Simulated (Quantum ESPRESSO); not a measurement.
## Quadrupole interaction in BeTe (changed cell)

```
CELL_PARAMETERS angstrom
      0.00000     2.77483     2.85977
      2.85977     0.00000     2.85977
      2.85977     2.77483     0.00000
ATOMIC_POSITIONS crystal
  Be 0.00000 0.00000 0.00000
  Te 0.75000 0.75000 0.75000
```
The cell was made here from a computed Materials Project entry: strained by -2 % along the cube axis and by +1 % across it, atoms relaxed (PBE without dispersion, pw.x of a modified build of Quantum ESPRESSO, symmetry kept). The parent is BeTe in F-43m; whether this form has been observed was not checked. Stability against distortions was not tested.

Computed: field gradients by a PBE PAW density (pw.x of Quantum ESPRESSO, JTH datasets) with the all-electron reconstruction of Petrilli and co-workers, 20 Ha, k-mesh 7×7×7 through Γ.

| site | site symmetry | Vzz (10²¹ V/m²) | η_Q | ∣C_Q∣ (MHz) |
|---|---|---|---|---|
| Be (atom 1) | -4m2 | under 0.2 | – | under 0.25 (⁹Be) |
| Te (atom 2) | -4m2 | -1.74 | 0.00 | – |

Quadrupole moments taken as inputs (sizes, barn, from the tables of PySCF and pymatgen): ⁹Be 0.0529.

Principal values are ordered |Vxx| ≤ |Vyy| ≤ |Vzz|, η = (Vxx − Vyy)/Vzz, and C_Q = eQVzz/h is given by its size. Cores are frozen. Te had no test against all-electron runs. Spin–orbit coupling is left out, a limit on Te. The structure is static (0 K, no zero-point motion).
